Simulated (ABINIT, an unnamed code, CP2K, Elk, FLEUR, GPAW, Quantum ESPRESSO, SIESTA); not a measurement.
## Tl₃VSe₄ (I-43m, 8 atoms in the cell) computed with different codes at matched settings

Self-consistent single point.

```yaml
crystal:
  lattice:
    - [-3.91937, 3.91937, 3.91937]
    - [3.91937, -3.91937, 3.91937]
    - [3.91937, 3.91937, -3.91937]
  atoms:
    - { symbol: V, position: [0.00000, 0.00000, 0.00000] }
    - { symbol: Tl, position: [0.50000, 0.50000, 0.00000] }
    - { symbol: Tl, position: [0.00000, 0.50000, 0.50000] }
    - { symbol: Tl, position: [0.50000, 0.00000, 0.50000] }
    - { symbol: Se, position: [0.66378, 0.66378, 0.66378] }
    - { symbol: Se, position: [0.33622, 0.00000, 0.00000] }
    - { symbol: Se, position: [0.00000, 0.00000, 0.33622] }
    - { symbol: Se, position: [0.00000, 0.33622, 0.00000] }
```

All programs got the same cell, k-point mesh and kind of occupations (in the unnamed code's words: kpoints.mp_grid.grid = 3 3 3; scf.occupations.method = fermi_dirac; scf.occupations.width = 0.0007 Ry); potentials, basis and cutoffs are each program's usual ones.

```json
[
 {"code": "CP2K", "model": "LDA (Pade form), GPW, DZVP-MOLOPT-SR-GTH basis, GTH-PADE potentials (GTH_POTENTIALS)", "pressure (GPa)": "-2.86", "largest force (eV/Å)": "0.112", "gap on the mesh (eV)": "1.834", "k-points": "14", "cutoff": "grid 600 Ry"},
 {"code": "ABINIT", "model": "LDA (PW92), norm-conserving pseudopotentials (PseudoDojo nc-sr-04 LDA standard)", "pressure (GPa)": "-3.30", "largest force (eV/Å)": "0.213", "gap on the mesh (eV)": "1.839", "k-points": "4", "cutoff": "43 Ha"},
 {"code": "SIESTA", "model": "LDA PW92, numerical atomic orbitals DZP, PseudoDojo LDA standard norm-conserving potentials (rewritten from UPF to PSML)", "pressure (GPa)": "-2.28", "largest force (eV/Å)": "0.255", "gap on the mesh (eV)": "1.844", "k-points": "14", "cutoff": "grid 350 Ry"},
 {"code": "GPAW", "model": "LDA (Perdew-Wang 92), GPAW PAW datasets LDA (gpaw-data 1.0.1)", "pressure (GPa)": "-3.42", "largest force (eV/Å)": "0.234", "gap on the mesh (eV)": "1.824", "k-points": "4", "cutoff": "800 eV"},
 {"code": "Elk", "model": "LDA (PW92), all-electron FP-LAPW, Elk's shipped species files, default APW+lo basis", "pressure (GPa)": "–", "largest force (eV/Å)": "–", "gap on the mesh (eV)": "1.853", "k-points": "5", "cutoff": "default"},
 {"code": "FLEUR", "model": "LDA (Vosko-Wilk-Nusair), all-electron FLAPW (FLEUR), scalar-relativistic valence", "pressure (GPa)": "–", "largest force (eV/Å)": "–", "gap on the mesh (eV)": "1.841", "k-points": "5", "cutoff": "Kmax 4 1/bohr"},
 {"code": "unnamed code", "model": "LDA (PW92), default PAW files made with PBE", "pressure (GPa)": "-3.32", "largest force (eV/Å)": "0.222", "gap on the mesh (eV)": "1.835", "k-points": "4", "cutoff": "default"},
 {"code": "Quantum ESPRESSO", "model": "LDA (PW92), PseudoDojo standard norm-conserving (LDA) pseudopotentials", "pressure (GPa)": "-3.30", "largest force (eV/Å)": "0.213", "gap on the mesh (eV)": "1.839", "k-points": "4", "cutoff": "90 Ry"}
]
```

A dash marks a value that a program does not give, or that is left out as unsure.

Gaps are read on the mesh. Another mesh or the band path gives a smaller gap, so these values are not converged in the mesh.

The spread over the programs that give each value: pressure within 1.14 GPa; largest force within 0.143 eV/Å; gap on the mesh within 0.029 eV.

The starting cell comes from a database of computed structures (which also holds hypothetical and non-ambient phases and stackings), without a prior relaxation at this level. On the unnamed code's run: Spin-orbit coupling is off. In the base run, with a pressure of about -3 GPa the cell is away from its equilibrium volume at this level. Another mesh or the band path of this cell gives a smaller gap, so this value is not converged in the mesh.

### Question
Why do the programs differ, and what cannot be compared?

### Answer
Differences of this kind can come from the potentials, where these differ, and from what each basis and cutoff leave unconverged. The valence holds different numbers of electrons (CP2K 76, ABINIT 116, SIESTA 116, GPAW 76, FLEUR 116, the unnamed code 116, Quantum ESPRESSO 116). The zero of total energies and Fermi levels follows the potentials and each program's conventions, so they are not compared here. CP2K and SIESTA use small atom-centred bases, whose incompleteness enters pressures, forces and empty levels differently from a plane-wave cutoff. Elk and FLEUR treat all electrons, but the usual bases taken here (sphere radii, linearisation, local orbitals, empty states) were not tested for convergence, so the values are no reference for the others. The unnamed code's pressure is given at a fixed set of plane waves, as the other plane-wave codes print theirs. The unnamed code's smearing width was typed in Ry to four decimals, so it matches the others to a few per cent. The programs reduce the same mesh by symmetry to different extents, which changes the work and not the result. In the pressure, SIESTA (by 1.03) lies more than 1 GPa from the median of the plane-wave programs. In the force vectors, CP2K (by 0.105) and SIESTA (by 0.472) lie more than 0.08 eV/Å from the median of the plane-wave programs.

Keys are those of the unnamed code.
